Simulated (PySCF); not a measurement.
Gas-phase reaction: 2 HBO2 + 4 H → B2H6 + 2 O2

Method: PySCF energies plus ideal-gas RRHO corrections (1 bar). † marks an energy on the PBE0/def2-TZVP geometry and frequencies. Open shells (unrestricted): H (multiplicity 2), O2 (multiplicity 3); the rest are closed-shell singlets.

BLYP/def2-TZVP† gives ΔH°(298 K) = 201 kJ.

Task: What do HF/def2-TZVP†, ωB97M-V/def2-TZVP†, PBE0/def2-SVP† give?

Result: HF/def2-TZVP†: 355 kJ; ωB97M-V/def2-TZVP†: 232 kJ; PBE0/def2-SVP†: 209 kJ. For scale, ΔH°(298 K) is 201 kJ at this level, 232 kJ at ωB97M-V/def2-TZVP†, and runs from 142 to 543 kJ over the 20 levels computed.
